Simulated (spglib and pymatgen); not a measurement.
**LaGeIr structure problem**

LaGeIr: tetragonal, a = 4.3748 Å, b = 4.3748 Å, c = 14.2350 Å, α = 90.00°, β = 90.00°, γ = 90.00°.

Q: Compute d for (-2 3 1) and (133) and their interplanar angle.

A: d(-2 3 1) = 1.209 Å, d(133) = 1.328 Å, angle between normals 52.3°; both lie in the zone [6 7 -9].

Q: Give the spacings of the planes (201) and (-1 -2 3) and the angle between them.

A: d(201) = 2.162 Å, d(-1 -2 3) = 1.809 Å, angle between normals 110.5°; both lie in the zone [2 -7 -4].

Q: Give the spacings of the planes (111) and (0 -1 1) and the angle between them.

A: d(111) = 3.023 Å, d(0 -1 1) = 4.182 Å, angle between normals 126.7°; both lie in the zone [2 -1 -1].

Coordinates from mp-1077512 of the Materials Project (computed, not measured). Analysis: spglib and pymatgen, 0.01 Å.
